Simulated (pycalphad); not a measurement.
CALPHAD calculation (pycalphad, COST 507 light-alloy database (1999)), 1 atm. These are 1990s assessments: newer ones move some temperatures and phases. Kinetics are ignored, which matters at the lower temperatures.

## Al-1.868Li-5.5Mg (wt.%): equilibrium cooling sequence

```json
[
 {"T (K)": "901.1", "phases above": "LIQUID", "phases below": "FCC_A1 + LIQUID"},
 {"T (K)": "813.9", "phases above": "FCC_A1 + LIQUID", "phases below": "FCC_A1"},
 {"T (K)": "663.4", "phases above": "FCC_A1", "phases below": "ALLI + FCC_A1"},
 {"T (K)": "549.3", "phases above": "ALLI + FCC_A1", "phases below": "ALLI + ALMG_BETA + FCC_A1"}
]
```

Changes were sought between steps of 40 K, so a narrower field can be missed.

Database names, with the compositions (at.%) that they take in these runs: ALLI: Al 52 Li 47; ALMG_BETA: Al 61 Mg 39. FCC_A1 is fcc.
